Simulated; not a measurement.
Worked example: relaxation of the atoms of HfB2 (P6mm, 3 atoms in the cell).

Computed with PBE (plane waves, PAW).

The change in words: one atom moved by 0.15 angstrom; relax: default → atoms; relax.f_tol: default → 0.02 eV/Å. Reference geometry:
```xyz
3
Lattice="1.5747 -2.7275 0.0000 1.5747 2.7275 0.0000 0.0000 0.0000 3.4904" Properties=species:S:1:pos:R:3 pbc="T T T"
Hf     0.0000     0.0000     0.0000
B      1.5747     0.9092     1.7452
B      1.5747    -0.9092     1.7452
```

Reference input (self-consistent single point, DFT, PBE, plane waves, default PAW files): basis.ecutwfc = 420 eV; kpoints.mp_grid.grid = 12 12 10; hamiltonian.xc = pbe; hamiltonian.pseudopotentials = {kind: paw} (the program's default PAW files); scf.occupations.method = gaussian; scf.occupations.width = 0.1 eV. This run's input differs from it in these lines:

Input for the program:
```diff
@@ -6,5 +6,5 @@
   atoms:
-    - { symbol: Hf, position: [0.00000000, 0.00000000, 0.00000000] }
-    - { symbol: B, position: [0.33333333, 0.66666667, 0.50000000] }
-    - { symbol: B, position: [0.66666667, 0.33333333, 0.50000000] }
+    - { symbol: Hf, position: [0.00000000, 0.00000000, 0.04297500] }
+    - { symbol: B, position: [0.33333300, 0.66666700, 0.50000000] }
+    - { symbol: B, position: [0.66666700, 0.33333300, 0.50000000] }
 basis:
@@ -22,2 +22,4 @@
     width: 0.1
+relax:
+  f_tol: 0.02
 output:
```

The program printed (abridged):

```
   [... SCF lines of the steps left out ...]
relax step   1: F+E_penalty+E_count = -16036.04447378 eV  Δ(F+E_penalty+E_count) = +0.000e0 eV  max|allowed force component| = 2.327e0 eV/Å  Δτ_max = 0.0000 Å  (6 SCF iters, dr2 threshold 1.00e-5 eV, accepted)
relax step   2: F+E_penalty+E_count = -16036.21240470 eV  Δ(F+E_penalty+E_count) = -1.679e-1 eV  max|allowed force component| = 3.565e-1 eV/Å  Δτ_max = 0.1158 Å  (6 SCF iters, dr2 threshold 1.00e-4 eV, accepted)
relax step   3: F+E_penalty+E_count = -16036.21662058 eV  Δ(F+E_penalty+E_count) = -4.216e-3 eV  max|allowed force component| = 3.218e-3 eV/Å  Δτ_max = 0.0159 Å  (5 SCF iters, dr2 threshold 7.94e-6 eV, accepted)
relax step   4: F+E_penalty+E_count = -16036.21662061 eV  Δ(F+E_penalty+E_count) = -3.496e-8 eV  max|allowed force component| = 3.450e-3 eV/Å  Δτ_max = 0.0000 Å  (2 SCF iters, accepted)
the relaxation is at rest under the 12 symmetry operations that the run kept from its start: a minimum is not shown …
Stability not checked: this state was not tested for a lower state beside it, because too few of the mixer's solves of this state at the end of the SCF gave a …
Free energy (F): -16036.216621 eV
Internal energy: -16036.214714 eV  (E = F + TS)
E sigma→0 (E₀):  -16036.215667 eV
Entropy (-TS):   -0.001907 eV (-0.636 meV/atom)
Fermi energy:    20.476113 eV
--- Forces (eV/Å), atoms counted from 1 ---
  atom   1  Hf    -0.00000000     0.00000000    -0.00344184
   [... lines left out ...]
  F+E_penalty+E_count = -16036.21662061 eV   max|allowed force component| = 3.450e-3 eV/Å
  atoms:
    - { symbol: Hf, position: [3.2614341232229198e-34, 3.2614341232229198e-34, 0.014368347608048119] }
    - { symbol: B, position: [0.33333333333333326, 0.6666666666666666, 0.5143033261959759] }
    - { symbol: B, position: [0.6666666666666666, 0.33333333333333326, 0.5143033261959759] }
```

The run converged.  The full log also holds: “iter 5 did not close the SCF: its close was put off for the readings that it lacked (scf_convergence_deferred on its scf_iter line)”.

Summary of the result:
- Free energy E − TS (on the zero of these files) = -16036.2166 eV
- Fermi level (on the code's own zero) = 20.48 eV
- Pressure = -0.90 GPa
- Largest force (vector length) = 0.003 eV/Å
- Relaxation steps = 4

The starting cell has typed, rounded lattice constants, without a prior relaxation at this level. Its lattice was rescaled by up to half a per cent. For this run, on top of that: one atom moved by 0.15 angstrom. The relaxation keeps the symmetry of its start, so its end need not be a minimum. The program's pressure includes its estimate of the finite-basis (Pulay) stress.
